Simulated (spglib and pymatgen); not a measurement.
```
CELL_PARAMETERS angstrom
     -1.99095     1.99095     6.88446
      1.99095    -1.99095     6.88446
      1.99095     1.99095    -6.88446
ATOMIC_POSITIONS crystal
  Nd 0.66330 0.66330 0.00000
  Nd 0.33670 0.33670 0.00000
  Sb 0.00000 0.00000 0.00000
  O  0.75000 0.25000 0.50000
  O  0.25000 0.75000 0.50000
```

**Question.** Give it as an XYZ file.

**Answer.** 
```xyz
5
Lattice="-1.9909 1.9909 6.8845 1.9909 -1.9909 6.8845 1.9909 1.9909 -6.8845" Properties=species:S:1:pos:R:3 pbc="T T T"
Nd     0.0000     0.0000     9.1329
Nd     0.0000     0.0000     4.6360
Sb     0.0000     0.0000     0.0000
O      0.0000     1.9910     3.4422
O      1.9909     0.0000     3.4422
```

Coordinates from mp-1220313 of the Materials Project (computed, not measured). By spglib and pymatgen, symprec 0.01 Å.
